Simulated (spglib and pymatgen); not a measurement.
Film: MgIr2, P6₃/mmc (No. 194), a = b = 5.1745 Å, c = 8.4003 Å, α = β = 90.00°, γ = 120.00°.

Substrate: ZnO, P6₃mc (No. 186), a = b = 3.2373 Å, c = 5.2221 Å, α = β = 90.00°, γ = 120.00°; face (100).

**Question.** Find a small coincidence cell for low-index faces of MgIr2 on ZnO (100), and its misfit.

**Answer.** Several could match; the one computed here: lattice matching after Zur and McGill, cells up to 250 Å², about 3 % in length and 1 % in angle, strain as put on the film; geometry alone, chemistry at the interface ignored.

| film face | film meshes | substrate meshes | area (Å²) | side 1 (Å) | side 2 (Å) | angle (°) | strain 1 (%) | strain 2 (%) |
|---|---|---|---|---|---|---|---|---|
| (001) | 8 | 11 | 186.0 | 5.22 | 35.61 | 90.0 | +0.9 | -0.7 |
| (100) | 3 | 8 | 135.2 | 5.22 | 25.90 | 90.0 | +0.9 | +2.8 |
| (110) | none | – | – | – | – | – | – | – |
| (101) | 2 | 6 | 101.4 | 5.22 | 19.42 | 90.0 | +0.9 | +2.0 |

ZnO: Coordinates from mp-2133 of the Materials Project (computed, not measured).

Coordinates from mp-11883 of the Materials Project (computed, not measured). Analysis: spglib and pymatgen, 0.01 Å.
